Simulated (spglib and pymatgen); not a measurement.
## Y2CdGe2: one structure

Given:

```xyz
10
Lattice="7.3108 0.0000 0.0000 0.0000 7.3108 0.0000 0.0000 0.0000 4.1877" Properties=species:S:1:pos:R:3 pbc="T T T"
Y      4.9632     1.3078     2.0939
Y      2.3476     6.0030     2.0939
Y      6.0030     4.9632     2.0939
Y      1.3078     2.3476     2.0939
Cd     3.6554     3.6554     0.0000
Cd     0.0000     0.0000     0.0000
Ge     0.8844     4.5398     0.0000
Ge     6.4264     2.7710     0.0000
Ge     2.7710     0.8844     0.0000
Ge     4.5398     6.4264     0.0000
```

Question: Find the space group, the conventional cell and the occupied Wyckoff positions.

Answer: Tetragonal, point group 4/mmm, Pearson symbol tP10; the primitive cell holds 10 atoms. Sites, in one of the equivalent choices of origin:

Space group P4/mbm (No. 127); a = b = 7.3108 Å, c = 4.1877 Å, α = β = γ = 90.00°

```json
[
 {"atom": "Y", "site": "4h", "symmetry": "m.2m", "x": "0.1789", "y": "0.3211", "z": "0.5000"},
 {"atom": "Cd", "site": "2a", "symmetry": "4/m..", "x": "0.0000", "y": "0.0000", "z": "0.0000"},
 {"atom": "Ge", "site": "4g", "symmetry": "m.2m", "x": "0.3790", "y": "0.1210", "z": "0.0000"}
]
```

The structure is the DFT-relaxed one (GGA, GGA+U or r2SCAN) of Materials Project entry mp-1079785. (spglib and pymatgen; tolerance 0.01 Å.)
